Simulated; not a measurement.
Bond stretch in B2, triplet.

ROMP2 = MP2 on ROHF/aug-cc-pVDZ, frozen core; ROHF/aug-cc-pVDZ; NEVPT2 = unnamed code with SC NEVPT2 on CASSCF(6,8)/aug-cc-pVDZ, frozen core; UKS-PBE0 = unrestricted PBE0/aug-cc-pVDZ.

Energies are in kJ/mol, each relative to the lowest point of its own curve near equilibrium.

```
R / Å  ROMP2   ROHF  NEVPT2  UKS-PBE0
-----  -----  -----  ------  --------
1.19   460.2  439.6   433.8     371.0
1.32   225.9  196.6   169.5     128.3
1.37   171.2  145.8   109.2      75.9
1.44   123.0  103.6    51.9      29.2
1.54    54.6   41.1    10.1       1.7
1.58    35.4   24.4     3.1       0.0
1.61    24.4   15.1     0.5       1.3
1.64    15.7    8.3     0.0       4.5
1.72     2.4    0.0     6.3      20.0
1.76     0.0    0.1    12.7      30.5
1.85     1.7    7.7    32.1      52.4
```

At the longest distance, 1.85 Å, UKS-PBE0 lies highest above its minimum (52.4 kJ/mol) and ROMP2 lowest (1.7 kJ/mol).

The scan ran from 1.19 to 6.47 Å; beyond the distances shown full CI changes its symmetry label. The T1 diagnostic of CCSD on the restricted reference of ROMP2 exceeds 0.045 at 1.19, 1.54 to 1.85 Å. The unrestricted solution behind UKS-PBE0 changes between 1.76 and 1.85 Å, which can leave a kink. The unrestricted determinant behind UKS-PBE0 is spin-contaminated at 1.19 to 1.76 Å (<S²> up to 2.9, against 2.00 for a pure triplet).
